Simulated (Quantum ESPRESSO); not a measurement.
# Convergence study of the k-point mesh for BeTe (F-43m, 2 atoms in the cell)

```yaml
crystal:
  lattice:
    - [0.00000, 2.80092, 2.80092]
    - [2.80092, 0.00000, 2.80092]
    - [2.80092, 2.80092, 0.00000]
  atoms:
    - { symbol: Be, position: [0.00000, 0.00000, 0.00000] }
    - { symbol: Te, position: [0.25000, 0.25000, 0.25000] }
```

Computed with PBE, PseudoDojo standard norm-conserving (PBE) pseudopotentials (plane waves; Quantum ESPRESSO 7.5).

Base settings: ecutwfc = 90 Ry; occupations = smearing; smearing = fermi-dirac; degauss = 0.0036749 Ry; potentials = {Be: Be.upf, Te: Te.upf}; K_POINTS = automatic 8 8 8 0 0 0; conv_thr = 1e-10 Ry; mixing_beta = 0.7.

The second cell is the first with its lattice scaled by 0.98.

Only quantities that move along the ladder and can be compared are tabulated.

The count of work is k-points × plane waves × bands × iterations; it is no time. Core times come from one kind of shared machine, to one figure; runs under 30 s give none.

The starting cell has typed, rounded lattice constants, without a prior relaxation at this level. Its lattice was rescaled by up to half a per cent. Spin-orbit coupling is off.

```tsv
K_POINTS	free energy less the last step's (meV/atom)	energy of the compressed cell less the first (meV/atom)	pressure (GPa)	gap on the mesh (eV)	count of work / last	core time / last (rough)
automatic 2 2 2 0 0 0	867.70	100.47	9.81	1.860	0.0091	–
automatic 3 3 3 0 0 0	166.21	48.26	3.75	2.221	0.012	–
automatic 4 4 4 0 0 0	40.42	37.66	2.52	1.940	0.024	–
automatic 5 5 5 0 0 0	11.10	34.82	2.20	2.058	0.030	–
automatic 6 6 6 0 0 0	3.30	33.97	2.10	1.948	0.049	–
automatic 8 8 8 0 0 0	0.34	33.60	2.06	1.949	0.088	–
automatic 9 9 9 0 0 0	0.12	33.57	2.06	1.984	0.11	0.1
automatic 11 11 11 0 0 0	0.02	33.56	2.05	1.973	0.17	0.2
automatic 13 13 13 0 0 0	0.00	33.56	2.05	1.966	0.26	0.4
automatic 16 16 16 0 0 0	0.00	33.55	2.05	1.949	0.44	0.5
automatic 20 20 20 0 0 0	0.00	33.55	2.05	1.949	0.78	0.9
automatic 22 22 22 0 0 0	0.00	33.55	2.05	1.949	1.0	1
```

Coarsest K_POINTS that holds the free energy within 5 meV/atom of the last step, with all finer ones: automatic 6 6 6 0 0 0, at 0.049 of the last step's count of work; the step before is off by 11 meV/atom.

Coarsest K_POINTS that holds the pressure within 0.2 GPa of the last step, with all finer ones: automatic 5 5 5 0 0 0, at 0.030 of the last step's count of work; the step before is off by 0.47 GPa.

The energy difference between the two cells stays within 1 meV/atom of the last step's from automatic 6 6 6 0 0 0 on, the total only from automatic 8 8 8 0 0 0 on: much of the error is common to both cells and cancels.

The gap on the mesh jumps up and down from mesh to mesh; it is no smooth measure of convergence.
